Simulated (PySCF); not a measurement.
Gas-phase reaction: 2 Ge2H6 + C4H6 (butadiene) + 3 C4H10 (n-butane) → 4 Ge(CH3)4

Computed with PySCF and rigid-rotor harmonic-oscillator thermochemistry at 1 bar. S°(298 K) at PBE0/def2-TZVP differs from the NASA 1993 table for C4H10 (n-butane) (-9 J/mol/K); whether the harmonic model or the table's entry is off was not settled. † marks an energy on the PBE0/def2-TZVP geometry and frequencies. MP2 and CCSD(T) freeze the core. All species are closed-shell singlets. B3LYP is the form with VWN-RPA correlation. Ge: all electrons, no relativistic terms. MP2 isn't extrapolated to the basis-set limit; its ΔH°(298 K) is -397.3 kJ in def2-SVP and -580.8 kJ in def2-TZVPP. CCSD(T) isn't extrapolated to the basis-set limit. The harmonic model lacks anharmonicity and excited electronic states, which grow with temperature; levels with a mode under 35 cm⁻¹ are left out. Internal rotation in Ge2H6, C4H6 (butadiene), C4H10 (n-butane), Ge(CH3)4 is treated as a harmonic vibration of one conformer, which makes the entropy rough.

ΔH° and ΔS° at 298 K: B3LYP/def2-TZVP† -391 kJ, -266 J/K; CCSD(T)/def2-SVP† -325 kJ, -266 J/K; M06-2X/def2-TZVP† -547 kJ, -266 J/K; MP2/def2-SVP† -397 kJ, -266 J/K.

Problem. With the heat capacities included, give log10 K (1 bar) at 1000, 1200, 1400, 1600, 1800 K from B3LYP/def2-TZVP†, CCSD(T)/def2-SVP†, M06-2X/def2-TZVP†, MP2/def2-SVP†.

Solution. 
```json
[
 {"T (K)": "1000", "B3LYP/def2-TZVP†": "8.3", "CCSD(T)/def2-SVP†": "4.9", "M06-2X/def2-TZVP†": "16.5", "MP2/def2-SVP†": "8.7"},
 {"T (K)": "1200", "B3LYP/def2-TZVP†": "5.3", "CCSD(T)/def2-SVP†": "2.4", "M06-2X/def2-TZVP†": "12.1", "MP2/def2-SVP†": "5.6"},
 {"T (K)": "1400", "B3LYP/def2-TZVP†": "3.1", "CCSD(T)/def2-SVP†": "0.6", "M06-2X/def2-TZVP†": "9.0", "MP2/def2-SVP†": "3.4"},
 {"T (K)": "1600", "B3LYP/def2-TZVP†": "1.5", "CCSD(T)/def2-SVP†": "-0.7", "M06-2X/def2-TZVP†": "6.6", "MP2/def2-SVP†": "1.7"},
 {"T (K)": "1800", "B3LYP/def2-TZVP†": "0.3", "CCSD(T)/def2-SVP†": "-1.6", "M06-2X/def2-TZVP†": "4.8", "MP2/def2-SVP†": "0.5"}
]
```
